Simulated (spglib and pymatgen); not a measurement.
```cif
data_Ge8Nd12Ni4
_chemical_formula_sum 'Nd12 Ni4 Ge8'
_space_group_name_H-M_alt 'Pnma'
_space_group_IT_number 62
_space_group_name_Hall '-P 2ac 2n'
_cell_length_a 11.79751
_cell_length_b 4.26934
_cell_length_c 11.75780
_cell_angle_alpha 90.000
_cell_angle_beta 90.000
_cell_angle_gamma 90.000
loop_
_space_group_symop_operation_xyz
  'x, y, z'
  '-x, -y, -z'
  '-x+1/2, -y, z+1/2'
  'x+1/2, y, -z+1/2'
  'x+1/2, -y+1/2, -z+1/2'
  '-x+1/2, y+1/2, z+1/2'
  '-x, y+1/2, -z'
  'x, -y+1/2, z'
loop_
_atom_site_label
_atom_site_type_symbol
_atom_site_symmetry_multiplicity
_atom_site_Wyckoff_symbol
_atom_site_fract_x
_atom_site_fract_y
_atom_site_fract_z
_atom_site_occupancy
Nd1 Nd 4 c 0.06054 0.25000 0.12791 1
Nd2 Nd 4 c 0.21680 0.25000 0.80427 1
Nd3 Nd 4 c 0.38270 0.25000 0.05636 1
Ni1 Ni 4 c 0.12854 0.25000 0.36680 1
Ge1 Ge 4 c 0.02434 0.75000 0.31263 1
Ge2 Ge 4 c 0.30293 0.25000 0.49334 1
```

Task: Describe the stacking of atomic layers parallel to (011) and the surface mesh of an ideal cut.

Result: Surface mesh 11.798 Å × 12.509 Å, angle 90.0°, area 147.57 Å². The stacking repeats (up to a lateral shift) every 4.013 Å. Layers (atoms within 0.1 Å grouped), per mesh:

| layer | height (Å) | atoms | gap to next (Å) |
|---|---|---|---|
| 1 | 0.01 | Ni2 Nd2 | 0.30 |
| 2 | 0.31 | Nd2 | 0.20 |
| 3 | 0.51 | Ge2 | 0.80 |
| 4 | 1.30 | Ge2 Nd2 | 0.47 |
| 5 | 1.77 | Nd2 Ge2 | 0.80 |
| 6 | 2.57 | Ge2 | 0.20 |
| 7 | 2.77 | Nd2 | 0.30 |
| 8 | 3.06 | Nd2 Ni2 | 0.96 |

The structure is the DFT-relaxed one (GGA, GGA+U or r2SCAN) of Materials Project entry mp-1210073. Analysis: spglib and pymatgen, 0.01 Å.
